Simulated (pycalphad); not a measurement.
An equivalent pycalphad script:

```python
from pycalphad import Database, equilibrium, calculate, variables as v
import numpy as np
db = Database('COST507.tdb')
comps = ['TI', 'TA', 'VA']
phases = ['BCC_A2', 'HCP_A3', 'LIQUID']
eq = equilibrium(db, comps, phases, {v.X('TA'): 0.062, v.T: np.arange(3500, 499, -100), v.P: 101325, v.N: 1}, output=['HM', 'SM'])
```

All values are pycalphad results on the COST 507 light-alloy database (1999) (1 atm), not direct measurements. The database dates from 1999; later assessments differ in places, in temperatures and in the compounds included. Phase fractions are per mole of atoms. Diffusion is slow at the low end, where real alloys seldom reach equilibrium.

Results at three of the temperatures:

```
T = 2300.00 K, P = 101325 Pa, N = 1 mol of atoms
G = -160982 J/mol, H = 87270 J/mol, S = 107.94 J/(mol K)  (SER reference)
chemical potentials (J/mol): Ti -158064, Ta -205120
phase             fraction      x(Ti)      x(Ta)
LIQUID              1.0000     0.9380     0.0620
```

```
T = 2200.00 K, P = 101325 Pa, N = 1 mol of atoms
G = -150289 J/mol, H = 82692 J/mol, S = 105.90 J/(mol K)  (SER reference)
chemical potentials (J/mol): Ti -147526, Ta -192089
phase             fraction      x(Ti)      x(Ta)
LIQUID              1.0000     0.9380     0.0620
```

```
T = 600.00 K, P = 101325 Pa, N = 1 mol of atoms
G = -22035 J/mol, H = 8541 J/mol, S = 50.96 J/(mol K)  (SER reference)
chemical potentials (J/mol): Ti -21614, Ta -28408
phase             fraction      x(Ti)      x(Ta)
HCP_A3              0.9428     0.9884     0.0116
BCC_A2              0.0572     0.1071     0.8929
```

Changes of the phase set, refined by bisection:

| T (°C) | phases above | phases below |
|---|---|---|
| 1745.2 | liquid | bcc + liquid |
| 1717.1 | bcc + liquid | bcc |
| 795.2 | bcc | bcc + hcp |

BCC_A2 is bcc; HCP_A3 is hcp.
